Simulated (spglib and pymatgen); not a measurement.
# CeCo3B2: a form to analyse

CeCo3B2: hexagonal, a = 5.1189 Å, b = 5.1189 Å, c = 2.8915 Å, α = 90.00°, β = 90.00°, γ = 120.00°.

### Question
Compute d for (021) and (201) and their interplanar angle.

### Answer
d(021) = 1.759 Å, d(201) = 1.759 Å, angle between normals 46.8°; both lie in the zone [1 1 -2].

### Question
Give the spacings of the planes (233) and (121) and the angle between them.

### Answer
d(233) = 0.700 Å, d(121) = 1.450 Å, angle between normals 16.8°; both lie in the zone [-3 1 1].

### Question
Compute d for (023) and (1 0 -1) and their interplanar angle.

### Answer
d(023) = 0.884 Å, d(1 0 -1) = 2.422 Å, angle between normals 131.2°; both lie in the zone [-2 3 -2].

Structure: Materials Project mp-4454, relaxed with DFT. By spglib and pymatgen, symprec 0.01 Å.
